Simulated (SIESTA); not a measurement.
SIESTA run on Te2Mo (P6_3/mmc, 6 atoms in the cell): self-consistent single point

Computed with GGA PBE, numerical atomic orbitals DZP, PseudoDojo PBE standard norm-conserving potentials (rewritten from UPF to PSML) (SIESTA).

The input file:

```
# files in the folder: Te.psml Mo.psml (PseudoDojo PBE standard)
SystemName  Te2Mo
SystemLabel siesta

NumberOfAtoms                6
NumberOfSpecies              2
%block ChemicalSpeciesLabel
  1 52 Te
  2 42 Mo
%endblock ChemicalSpeciesLabel
LatticeConstant              1.0 Bohr
%block LatticeVectors
     6.616142812    0.000000000    0.000000000
    -3.308071406    5.729745986    0.000000000
     0.000000000    0.000000000   27.179278895
%endblock LatticeVectors
AtomicCoordinatesFormat      ScaledCartesian
%block AtomicCoordinatesAndAtomicSpecies
    -0.000003308    3.819832567   17.063694876  1
     3.308074714    1.909913419   10.115584019  1
     3.308074714    1.909913419    3.474055428  1
    -0.000003308    3.819832567   23.705223467  1
    -0.000003308    3.819832567    6.794819724  2
     3.308074714    1.909913419   20.384459171  2
%endblock AtomicCoordinatesAndAtomicSpecies

XC.functional                GGA
XC.authors                   PBE
PAO.BasisSize                DZP
PAO.EnergyShift              0.01 Ry
MeshCutoff                   300 Ry
%block kgrid.MonkhorstPack
    6   0   0  0.0
    0   6   0  0.0
    0   0   2  0.0
%endblock kgrid.MonkhorstPack
OccupationFunction           FD
ElectronicTemperature        10 K

MaxSCFIterations             150
SCF.Mixer.Method             Broyden
SCF.Mixer.Weight             0.1
SCF.Mixer.History            8
SCF.DM.Tolerance             1.0E-04
Diag.ParallelOverK           true
WriteForces                  true
Charge.Mulliken              end
```

Output (repeated stretches shortened):

```
reinit: Reading from file input.fdf

reinit: System Name: Te2Mo
reinit: System Label: siesta

coor:   Atomic-coordinates input format  =     Cartesian coordinates
coor:                                          (in units of alat)

siesta: Atomic coordinates (Bohr) and species
siesta:     -0.00000   3.81983  17.06369  1        1
siesta:      3.30807   1.90991  10.11558  1        2
siesta:      3.30807   1.90991   3.47406  1        3
siesta:     -0.00000   3.81983  23.70522  1        4
siesta:     -0.00000   3.81983   6.79482  2        5
siesta:      3.30807   1.90991  20.38446  2        6

siesta: System type = bulk

initatomlists: Number of atoms, orbitals, and projectors:      6   110   168

siesta: ******************** Simulation parameters ****************************
redata: Spin configuration                          = none
redata: Time-Reversal Symmetry                      = T
redata: Number of Atomic Species                    =        2
redata: Mesh Cutoff                                 =   300.0000 Ry
redata: Net charge of the system                    =     0.0000 |e|
redata: Min. number of SCF Iter                     =        0
redata: Max. number of SCF Iter                     =      150
redata: SCF convergence failure will abort job
redata: SCF mix quantity                            = Hamiltonian
redata: Mix DM or H after convergence               =   F
redata: Recompute H after scf cycle                 =   F
redata: Mix DM in first SCF step                    =   T
redata: No kicks to SCF
redata: DM Mixing Weight for Kicks                  =     0.5000
redata: Require Harris convergence for SCF          =   F
redata: Harris energy tolerance for SCF             =     0.000100 eV
redata: Require DM convergence for SCF              =   T
redata: DM tolerance for SCF                        =     0.000100
redata: Require EDM convergence for SCF             =   F
   [... lines left out ...]
diag: Parallel distribution                         =     1 x     1
diag: Used triangular part                          = Lower
diag: Absolute tolerance                            =  0.100E-15
diag: Orthogonalization factor                      =  0.100E-05
diag: Memory factor                                 =  1.0000

superc: Internal auxiliary supercell:     5 x     5 x     3  =      75
superc: Number of atoms, orbitals, and projectors:    450   8250  12600

                        Single-point calculation

superc: Internal auxiliary supercell:     5 x     5 x     3  =      75
superc: Number of atoms, orbitals, and projectors:    450   8250  12600

outcell: Unit cell vectors (Ang):
        3.501112    0.000000    0.000000
       -1.750556    3.032051    0.000000
        0.000000    0.000000   14.382655

outcell: Cell vector modules (Ang)   :    3.501112    3.501111   14.382655
outcell: Cell angles (23,13,12) (deg):     90.0000     90.0000    120.0000
outcell: Cell volume (Ang**3)        :    152.6798
new_DM -- step:     1
Initializing Density Matrix...

Attempting to read DM from file... Failed...
DM filled with atomic data:

InitMesh: MESH = 32 x 32 x 150 = 153600
InitMesh: Mesh cutoff (required, used) =   300.000   300.612 Ry

stepf: Fermi-Dirac step function
        iscf     Eharris(eV)        E_KS(eV)     FreeEng(eV)     dDmax    Ef(eV) dHmax(eV)
   scf:    1   -15157.073635   -15204.781674   -15204.781674  0.656145 -1.793605 19.477263
   scf:    2   -15231.745215   -15221.799152   -15221.799152  0.179975 -2.227823  8.041195
   scf:    3   -15224.966595   -15224.547015   -15224.547015  0.126398 -3.300606  1.897415
   scf:    4   -15224.673017   -15224.851255   -15224.851255  0.132258 -2.858032  2.418278
   scf:    5   -15222.098175   -15224.326315   -15224.326315  0.118480 -3.093606  3.646385
   scf:    6   -15224.891751   -15225.121281   -15225.121281  0.078780 -3.373563  0.721475
   [... 2 lines left out ...]
   scf:    9   -15225.155290   -15225.156763   -15225.156763  0.006411 -3.461297  0.060086
   scf:   10   -15225.157074   -15225.156967   -15225.156967  0.000803 -3.455581  0.017418
   scf:   11   -15225.156990   -15225.156985   -15225.156985  0.000280 -3.453491  0.001734
   scf:   12   -15225.156987   -15225.156986   -15225.156986  0.000083 -3.453302  0.001155
   scf:   13   -15225.156987   -15225.156987   -15225.156987  0.000071 -3.453184  0.000735
SCF Convergence by DM+H criterion
max |DM_out - DM_in|         :     0.0000707972
max |H_out - H_in|      (eV) :     0.0007346860
SCF cycle converged after 13 iterations

Using DM_out to compute the final energy and forces

siesta: E_KS(eV) =           -15225.1570

siesta: E_KS - E_eggbox =    -15225.1570

siesta: Atomic forces (eV/Ang):
     1    0.000177   -0.000103   -1.553592
     2   -0.000177    0.000103    1.553592
     3   -0.000177    0.000103   -1.553592
     4    0.000177   -0.000103    1.553592
     5    0.000353   -0.000207   -0.000000
     6   -0.000353    0.000207    0.000000
   Tot   -0.000000   -0.000000   -0.000000
   Max    1.553592
   Res    0.732370    sqrt( Sum f_i^2 / 3N )
   Max    1.553592    constrained

Stress tensor Voigt[x,y,z,yz,xz,xy] (kbar):      -65.04      -64.40     -104.25        0.00        0.00        0.56
(Free)E + p*V (eV/cell)   -15217.7336
Target enthalpy (eV/cell)   -15225.1570

siesta: Program's energy decomposition (eV):
siesta: Ebs     =     -2643.336526
siesta: Eions   =     19217.752946
siesta: Ena     =      2445.104165
siesta: Ekin    =      7405.865686
siesta: Enl     =     -2729.908680
siesta: Eso     =         0.000000
siesta: Edftu   =         0.000000
siesta: DEna    =       106.539830
siesta: DUscf   =         2.963124
siesta: DUext   =         0.000000
siesta: Ex      =     -3042.135476
siesta: Ec      =      -195.832690
siesta: Exc     =     -3237.968165
siesta: Eharris =    -15225.156987
siesta: Etot    =    -15225.156987
siesta: FreeEng =    -15225.156987

siesta: Atomic forces (eV/Ang):
siesta:      1    0.000177   -0.000103   -1.553592
siesta:      2   -0.000177    0.000103    1.553592
siesta:      3   -0.000177    0.000103   -1.553592
siesta:      4    0.000177   -0.000103    1.553592
siesta:      5    0.000353   -0.000207   -0.000000
siesta:      6   -0.000353    0.000207    0.000000
siesta: ----------------------------------------
siesta:    Tot   -0.000000   -0.000000   -0.000000

siesta: Stress tensor (static) (eV/Ang**3):
siesta:    -0.040597    0.000347    0.000000
siesta:     0.000347   -0.040197    0.000000
siesta:     0.000000    0.000000   -0.065068

   [... lines left out ...]
siesta: Cell volume =        152.679795 Ang**3
siesta:          77.89845069         39.70595835  kBar
   [... lines left out ...]
              2.005   2.002   2.006   2.002   2.005   0.082   0.068   0.089

              0.068   0.082
   3 15.951   1.526   0.157   1.145   1.348   1.145   0.076   0.070   0.076
              2.005   2.002   2.006   2.002   2.005   0.082   0.068   0.089

              0.068   0.082
   4 15.951   1.526   0.157   1.145   1.348   1.145   0.076   0.070   0.076
              2.005   2.002   2.006   2.002   2.005   0.082   0.068   0.089

              0.068   0.082

Species: Mo
Atom  Qatom  Qorb
               4s      5s      5s      4py     4pz     4px     5py     5pz
               5px     4dxy    4dyz    4dz2    4dxz    4dx2-y2 4dxy    4dyz
               4dz2    4dxz    4dx2-y2
   5 14.097   1.928   0.056   0.382   1.947   1.940   1.947   0.278   0.347
              0.278   0.964   0.967   1.083   0.967   0.964   0.022   0.032

             -0.057   0.032   0.021
   6 14.097   1.928   0.056   0.382   1.947   1.940   1.947   0.278   0.347
              0.278   0.964   0.967   1.083   0.967   0.964   0.022   0.032

             -0.057   0.032   0.021

mulliken: Qtot =       92.000

Mulliken Atomic Populations:
Atom #   charge [q] valence [e]  Species
     1     0.048532   15.951468  Te
     2     0.048532   15.951468  Te
     3     0.048532   15.951468  Te
     4     0.048532   15.951468  Te
     5    -0.097064   14.097064  Mo
     6    -0.097064   14.097064  Mo
 Total    -0.000000
```

The run converged in 13 iterations.

The starting cell comes from a database of computed structures (which also holds hypothetical and non-ambient phases and stackings), without a prior relaxation at this level. Its lattice was rescaled by a random factor within 2.5 % of one. Values carry the incompleteness of an atom-centred basis. With a pressure of about 8 GPa the cell is away from its equilibrium volume at this level. Forces in this geometry exceed 1 eV/Å.
